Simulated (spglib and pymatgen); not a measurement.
# TcSO6F in P2₁/c

Space group P2₁/c (No. 14); a = 7.318 Å, b = 8.349 Å, c = 9.255 Å, α = γ = 90.00°, β = 97.27°

```tsv
atom	site	symmetry	x	y	z
Tc	4e	1	0.2541	0.1532	0.3458
S	4e	1	0.9147	0.2751	0.0736
O	4e	1	0.4127	0.0956	0.2365
O	4e	1	0.0336	0.1518	0.1473
O	4e	1	0.3519	0.3894	0.0189
O	4e	1	0.0288	0.6651	0.0617
O	4e	1	0.2514	0.3570	0.3373
O	4e	1	0.1401	0.8977	0.3280
F	4e	1	0.7317	0.1819	0.0205
```

**Question.** List all atoms of the conventional cell.

**Answer.** 36 atoms, in fractional coordinates:

```csv
atom,x,y,z
Tc,0.2541,0.1532,0.3458
Tc,0.2541,0.3468,0.8458
Tc,0.7459,0.6532,0.1542
Tc,0.7459,0.8468,0.6542
S,0.0853,0.7249,0.9264
S,0.0853,0.7751,0.4264
S,0.9147,0.2249,0.5736
S,0.9147,0.2751,0.0736
O,0.4127,0.0956,0.2365
O,0.4127,0.4044,0.7365
O,0.5873,0.5956,0.2635
O,0.5873,0.9044,0.7635
O,0.0336,0.1518,0.1473
O,0.0336,0.3482,0.6473
O,0.9664,0.6518,0.3527
O,0.9664,0.8482,0.8527
O,0.3519,0.1106,0.5189
O,0.3519,0.3894,0.0189
O,0.6481,0.6106,0.9811
O,0.6481,0.8894,0.4811
O,0.0288,0.6651,0.0617
O,0.0288,0.8349,0.5617
O,0.9712,0.1651,0.4383
O,0.9712,0.3349,0.9383
O,0.2514,0.1430,0.8373
O,0.2514,0.3570,0.3373
O,0.7486,0.6430,0.6627
O,0.7486,0.8570,0.1627
O,0.1401,0.6023,0.8280
O,0.1401,0.8977,0.3280
O,0.8599,0.1023,0.6720
O,0.8599,0.3977,0.1720
F,0.2683,0.6819,0.4795
F,0.2683,0.8181,0.9795
F,0.7317,0.1819,0.0205
F,0.7317,0.3181,0.5205
```

Structure: Materials Project mp-561392, relaxed with DFT. (spglib and pymatgen; tolerance 0.01 Å.)
